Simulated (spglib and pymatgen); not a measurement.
## Ca₂(ZnAu₃)₃ structure problem

Space group C222 (No. 21); a = 5.302 Å, b = 9.952 Å, c = 9.886 Å, α = β = γ = 90.00°

```
atom  site  symmetry       x       y       z
----  ----  --------  ------  ------  ------
Ca      4k       ..2  0.2500  0.2500  0.7559
Zn      2d       222  0.5000  0.5000  0.5000
Zn      2a       222  0.0000  0.0000  0.0000
Zn      2c       222  0.0000  0.5000  0.5000
Au      4k       ..2  0.2500  0.2500  0.0584
Au      4k       ..2  0.2500  0.2500  0.4558
Au      8l         1  0.2475  0.0499  0.2588
Au      2b       222  0.0000  0.5000  0.0000
```

Q: List the strongest reflections for Fe Kα radiation (λ = 1.93735 Å).

A: Simulated powder pattern, Fe Kα, λ = 1.93735 Å (kinematic, ideal powder, no thermal factors, no anomalous dispersion; the 30 strongest lines at most, above 1 %, up to 2θ = 90°):

```csv
2θ (°),I/Imax (%),hkl
22.45,2.9,(020)
22.60,2.7,(002)
26.48,46,(111)
32.07,47,(022)
33.12,2.9,(112)
41.29,4.6,(023)
41.97,19,(131)
42.14,20,(113)
42.86,30,(200)
45.83,37,(040)
46.15,34,(004)
48.91,11,(220)
48.99,11,(202)
51.68,12,(042)
51.90,12,(024)
53.85,76,(133)
54.52,100,(222)
63.87,24,(151)
64.26,22,(115)
64.54,6.2,(240)
64.80,5.3,(204)
67.07,9.7,(044)
68.83,3.9,(311)
71.46,2.3,(060)
72.02,2.2,(006)
77.90,3.5,(331)
78.02,3.7,(313)
86.79,22,(333)
87.08,14,(260)
87.61,13,(206)
```

Structure: Materials Project mp-1227416, relaxed with DFT. By spglib and pymatgen, symprec 0.01 Å.
